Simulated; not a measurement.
One start relaxed at several levels (unnamed code in def2-SVP; PBE unrestricted, r2SCAN unrestricted, PBE0 unrestricted): Al(iBu)3, multiplicity 1.

```xyz
40

Al     0.1752     0.3258     0.1442
C      0.6062     0.0662    -1.8533
C      2.0752     0.3734    -2.1424
C      2.9694    -0.6793    -1.5350
C      2.4785     1.7816    -1.5960
H     -0.0047     0.8304    -2.3984
H      0.3392    -0.8798    -2.3088
H      2.2388     0.4198    -3.2773
H      2.8221    -0.6838    -0.4718
H      4.0229    -0.4860    -1.7340
H      2.7587    -1.6841    -1.9575
H      2.3242     1.7533    -0.5004
H      1.8456     2.5000    -2.0136
H      3.4786     1.9855    -1.8079
C      0.4852    -1.0640     1.6206
C     -0.0681    -2.4950     1.3711
C      0.6665    -3.1573     0.2640
C     -1.5509    -2.3928     1.0523
H      0.0451    -0.6593     2.5366
H      1.5476    -1.1189     1.8869
H      0.0672    -3.0457     2.3272
H      0.5678    -2.5951    -0.6720
H      0.2931    -4.1776     0.1105
H      1.7590    -3.2419     0.5271
H     -1.6718    -1.7825     0.1916
H     -2.1050    -1.9172     1.8632
H     -1.9356    -3.4221     0.8822
C     -0.4408     2.0957     0.7189
C     -1.9667     2.3122     0.8003
C     -2.5185     1.4821     1.9149
C     -2.6351     1.8832    -0.5352
H     -0.0601     2.8678    -0.0762
H     -0.0043     2.4884     1.6345
H     -2.2445     3.3638     0.9913
H     -2.2879     0.3435     1.6976
H     -3.6017     1.5517     1.9976
H     -2.0841     1.7452     2.8479
H     -2.3433     0.8405    -0.7432
H     -2.3115     2.5385    -1.3105
H     -3.7315     1.9336    -0.4467
```
Charge 0, spin multiplicity 1.

Bonds are judged by distance (1.2 times the sum of covalent radii, 1.32 for bridging hydrogen, 1.5 where pieces are held stiffly; atoms across a flat four-ring of two O, N, S or halogen bridges, and doubly bridged s-block atoms, are not joined).

| level | first stationary point | lowering from it (kcal/mol) | final structure | point group | Al–C bonds (Å) | C–C bonds (Å) | C–H bonds (Å) | lowest mode (cm⁻¹) | rough cost (core-s, shared machine) |
|---|---|---|---|---|---|---|---|---|---|
| PBE | very flat minimum (lowest mode 16 cm⁻¹; its symmetry is not resolved) | 0.0 | same bonds, trigonal planar | C1 | 2.000 to 2.004 | 1.535 to 1.549 | 1.109 to 1.118 | 16 | 6000 |
| r2SCAN | very flat minimum (lowest mode 18 cm⁻¹; its symmetry is not resolved) | 0.0 | same bonds, trigonal planar | C1 | 1.986 to 1.990 | 1.528 to 1.545 | 1.102 to 1.111 | 18 | 7000 |
| PBE0 | very flat minimum (lowest mode 14 cm⁻¹; its symmetry is not resolved) | 0.0 | same bonds, trigonal planar | C1 | ___ | ___ | ___ | 14 | 20000 |

Question: Estimate the withheld PBE0 entries.

Answer: 
- PBE0, Al–C bonds (Å): 1.987 to 1.991
- PBE0, C–C bonds (Å): 1.525 to 1.540
- PBE0, C–H bonds (Å): 1.101 to 1.110

No other multiplicity that converged ends lower. At the end point <S²> = 0.00.
